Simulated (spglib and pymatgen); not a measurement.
BaNi₉P₅: one structure

The cell below is in an arbitrary setting: basis, origin, orientation and order of atoms are not standard.

```
BaNi9P5
1.0
   -6.46749     0.00000     0.00000
    3.23375    -5.60101    10.81923
    6.46749     0.00000    10.81923
Ba Ni P
2 18 10
Direct
  0.16030   0.15245   0.78389
  0.66030   0.15245   0.28389
  0.50362   0.35579   0.33055
  0.73225   0.22363   0.82025
  0.30343   0.68804   0.85584
  0.58835   0.68804   0.14076
  0.30343   0.08127   0.46261
  0.01717   0.61686   0.71194
  0.20696   0.94911   0.23723
  0.69666   0.68804   0.85584
  0.01717   0.22363   0.10517
  0.81698   0.94911   0.23723
  0.11364   0.35579   0.33055
  0.62394   0.61686   0.71194
  0.73225   0.61686   0.42702
  0.58835   0.08127   0.74753
  0.33902   0.61686   0.42702
  0.11364   0.74577   0.94057
  0.98158   0.68804   0.14076
  0.20696   0.55913   0.62721
  0.26204   0.97658   0.70976
  0.26598   0.81912   0.55624
  0.58617   0.80071   0.38563
  0.05856   0.32832   0.85802
  0.73443   0.97658   0.70976
  0.58617   0.32832   0.85802
  0.43265   0.48578   0.38957
  0.88794   0.81912   0.17820
  0.73443   0.50419   0.18215
  0.05461   0.48578   0.01153
```

Q: What is the symmetry of this crystal? Give space group, standard cell and sites.

A: Hexagonal, point group 6/mmm, Pearson symbol hP30; the primitive cell holds 30 atoms. Sites, in one of the equivalent choices of origin:

Space group P6₃/mmc (No. 194); a = b = 6.4675 Å, c = 10.8192 Å, α = β = 90.00°, γ = 120.00°

| atom | site | symmetry | x | y | z |
|---|---|---|---|---|---|
| Ba | 2a | -3m. | 0.0000 | 0.0000 | 0.0000 |
| Ni | 12k | .m. | 0.5356 | 0.0712 | 0.1075 |
| Ni | 6h | mm2 | 0.2033 | 0.4067 | 0.2500 |
| P | 6h | mm2 | 0.3517 | 0.1759 | 0.2500 |
| P | 4f | 3m. | 0.3333 | 0.6667 | 0.0610 |

Structure: Materials Project mp-3202, relaxed with DFT. (spglib and pymatgen; tolerance 0.01 Å.)
